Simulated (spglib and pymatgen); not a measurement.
Space group Pnma (No. 62); a = 4.9986 Å, b = 3.6964 Å, c = 7.0606 Å, α = 90.00°, β = 90.00°, γ = 90.00°

| atom | site | symmetry | x | y | z |
|---|---|---|---|---|---|
| Co | 4c | .m. | 0.0375 | 0.2500 | 0.2898 |
| Si | 4c | .m. | 0.2075 | 0.2500 | 0.6094 |
| Ni | 4c | .m. | 0.1707 | 0.2500 | 0.9353 |

Question: List all atoms of the conventional cell.

Answer: 12 atoms, in fractional coordinates:

| atom | x | y | z |
|---|---|---|---|
| Co | 0.0375 | 0.2500 | 0.2898 |
| Co | 0.4625 | 0.7500 | 0.7898 |
| Co | 0.5375 | 0.2500 | 0.2102 |
| Co | 0.9625 | 0.7500 | 0.7102 |
| Si | 0.2075 | 0.2500 | 0.6094 |
| Si | 0.2925 | 0.7500 | 0.1094 |
| Si | 0.7075 | 0.2500 | 0.8906 |
| Si | 0.7925 | 0.7500 | 0.3906 |
| Ni | 0.1707 | 0.2500 | 0.9353 |
| Ni | 0.3293 | 0.7500 | 0.4353 |
| Ni | 0.6707 | 0.2500 | 0.5647 |
| Ni | 0.8293 | 0.7500 | 0.0647 |

The structure is the DFT-relaxed one (GGA, GGA+U or r2SCAN) of Materials Project entry mp-1102115. Worked out with spglib and pymatgen to 0.01 Å.
